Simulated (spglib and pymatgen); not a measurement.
Space group Pnma (No. 62); a = 6.9115 Å, b = 4.2988 Å, c = 7.5050 Å, α = 90.00°, β = 90.00°, γ = 90.00°

| atom | site | symmetry | x | y | z |
|---|---|---|---|---|---|
| Dy | 4c | .m. | 0.4994 | 0.2500 | 0.3041 |
| Ge | 4c | .m. | 0.2101 | 0.2500 | 0.6050 |
| Rh | 4c | .m. | 0.1550 | 0.7500 | 0.4324 |

### Question
Describe the stacking of atomic layers parallel to (100) and the surface mesh of an ideal cut.

### Answer
Surface mesh 4.299 Å × 7.505 Å, angle 90.0°, area 32.26 Å². The stacking repeats (up to a lateral shift) every 6.912 Å. Layers (atoms within 0.1 Å grouped), per mesh:

| layer | height (Å) | atoms | gap to next (Å) |
|---|---|---|---|
| 1 | 0.00 | Dy2 | 1.07 |
| 2 | 1.07 | Rh | 0.38 |
| 3 | 1.46 | Ge | 0.55 |
| 4 | 2.01 | Ge | 0.38 |
| 5 | 2.39 | Rh | 1.07 |
| 6 | 3.46 | Dy2 | 1.07 |
| 7 | 4.53 | Rh | 0.38 |
| 8 | 4.91 | Ge | 0.55 |
| 9 | 5.46 | Ge | 0.38 |
| 10 | 5.84 | Rh | 1.07 |

Coordinates from mp-9529 of the Materials Project (computed, not measured). (spglib and pymatgen; tolerance 0.01 Å.)
